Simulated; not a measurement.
Run on HgS (R3m, 2 atoms in the cell): relaxation of the atoms.

Computed with PBE (plane waves, PAW).

The change in words: one atom moved by 0.15 angstrom; relax: default → atoms; relax.f_tol: default → 0.1 eV/Å. Reference geometry:
```
CELL_PARAMETERS angstrom
      0.00000     2.91038     2.91038
      2.91038     0.00000     2.91038
      2.91038     2.91038     0.00000
ATOMIC_POSITIONS crystal
  Hg 0.00000 0.00000 0.00000
  S  0.25000 0.25000 0.25000
```

Reference input (self-consistent single point, DFT, PBE, plane waves, default PAW files): basis.ecutwfc = 420 eV; kpoints.mp_grid.grid = 7 7 7; hamiltonian.xc = pbe; hamiltonian.pseudopotentials = {kind: paw} (the program's default PAW files); scf.occupations.method = fermi_dirac; scf.occupations.width = 0.05 eV. This run's input differs from it in these lines:

```diff
@@ -7,3 +7,3 @@
   atoms:
-    - { symbol: Hg, position: [0.000000, 0.000000, 0.000000] }
+    - { symbol: Hg, position: [0.014878, 0.014878, 0.014878] }
     - { symbol: S, position: [0.250000, 0.250000, 0.250000] }
@@ -18,2 +18,4 @@
   occupations: { method: fermi_dirac, width: 0.05 }
+relax:
+  f_tol: 0.1
 output:
```

Output (repeated stretches shortened):

```
   [... SCF lines of the steps left out ...]
relax step   1: F+E_penalty+E_count = -14715.68496104 eV  Δ(F+E_penalty+E_count) = +0.000e0 eV  max|allowed force component| = 4.895e-1 eV/Å  Δτ_max = 0.0000 Å  (6 SCF iters, dr2 threshold 1.00e-4 eV, accepted)
relax step   2: F+E_penalty+E_count = -14715.72418890 eV  Δ(F+E_penalty+E_count) = -3.923e-2 eV  max|allowed force component| = 2.287e-1 eV/Å  Δτ_max = 0.0322 Å  (5 SCF iters, dr2 threshold 1.50e-5 eV, accepted)
relax step   3: F+E_penalty+E_count = -14715.73975528 eV  Δ(F+E_penalty+E_count) = -1.557e-2 eV  max|allowed force component| = 5.327e-3 eV/Å  Δτ_max = 0.0415 Å  (6 SCF iters, accepted)
the relaxation is at rest under the 6 symmetry operations that the run kept from its start: a minimum is not shown …
Free energy (F): -14715.739755 eV
Internal energy: -14715.739003 eV  (E = F + TS)
E sigma→0 (E₀):  -14715.739379 eV
Entropy (-TS):   -0.000753 eV (-0.376 meV/atom)
Fermi energy:    8.644834 eV
--- Forces (eV/Å), atoms counted from 1 ---
  atom   1  Hg    -0.00532364    -0.00532364    -0.00532364
  atom   2  S      0.00533121     0.00533121     0.00533121
--- Stress (GPa, compression-positive) ---
        5.425887       0.031941       0.031941
        0.031941       5.425887       0.031941
        0.031941       0.031941       5.425887
  P = ⅓ Tr σ = 5.4259 GPa (54.259 kbar)
   [... lines left out ...]
--- Relaxed structure (3 steps of the walk, 3 accepted, 0 SCFs on fresh bases) ---
  F+E_penalty+E_count = -14715.73975528 eV   max|allowed force component| = 5.327e-3 eV/Å
  atoms:
    - { symbol: Hg, position: [0.007566712808785471, 0.007566712808785471, 0.007566712808785467] }
    - { symbol: S, position: [0.2573112871912145, 0.2573112871912145, 0.2573112871912145] }
```

The run converged.  The full log also holds: “iter 4 did not close the SCF: its close was put off for the readings that it lacked (scf_convergence_deferred on its scf_iter line)”.

Summary of the result:
- Free energy E − TS (on the zero of these files): -14715.7398 eV
- Fermi level (on the code's own zero): 8.64 eV
- Pressure: 5.43 GPa
- Largest force (vector length): 0.009 eV/Å
- Relaxation steps: 3

The starting cell has typed, rounded lattice constants, without a prior relaxation at this level. Its lattice was rescaled by up to half a per cent. For this run, on top of that: one atom moved by 0.15 angstrom. The relaxation keeps the symmetry of its start, so its end need not be a minimum. The program's pressure includes its estimate of the finite-basis (Pulay) stress. The run gives no clean gap (levels at the Fermi energy touch, overlap or are partly filled at this smearing), which alone does not show that the compound is a metal.

Keys are those of the program.
